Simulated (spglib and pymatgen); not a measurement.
## NaMnCl3 in R-3

Space group R-3, hexagonal axes (No. 148); a = b = 6.575 Å, c = 18.524 Å, α = β = 90.00°, γ = 120.00°

| atom | site | symmetry | x | y | z |
|---|---|---|---|---|---|
| Na | 6c | 3. | 0.0000 | 0.0000 | 0.1463 |
| Mn | 6c | 3. | 0.0000 | 0.0000 | 0.3403 |
| Cl | 18f | 1 | 0.0279 | 0.3227 | 0.2554 |

All Mn atoms are moved by 0.15 Å along [111], the rest is kept.

Q: Give the symmetry of the changed crystal and its independent sites.

A: Triclinic, point group 1 (order 1, from 6), Pearson symbol aP10. (No energy is implied.) Sites in one of the equivalent settings:

Space group P1 (No. 1); a = b = 6.5747 Å, c = 7.2481 Å, α = β = 63.03°, γ = 60.00°

| atom | site | symmetry | x | y | z |
|---|---|---|---|---|---|
| Na | 1a | 1 | 0.1463 | 0.1463 | 0.5611 |
| Na | 1a | 1 | 0.8537 | 0.8537 | 0.4389 |
| Mn | 1a | 1 | 0.3555 | 0.3403 | 0.9563 |
| Mn | 1a | 1 | 0.6750 | 0.6597 | 0.9979 |
| Cl | 1a | 1 | 0.7167 | 0.0673 | 0.7663 |
| Cl | 1a | 1 | 0.2833 | 0.9327 | 0.2337 |
| Cl | 1a | 1 | 0.4498 | 0.7167 | 0.7663 |
| Cl | 1a | 1 | 0.5502 | 0.2833 | 0.2337 |
| Cl | 1a | 1 | 0.0673 | 0.4498 | 0.7663 |
| Cl | 1a | 1 | 0.9327 | 0.5502 | 0.2337 |

Structure: Materials Project mp-27176, relaxed with DFT. By spglib and pymatgen, symprec 0.01 Å.
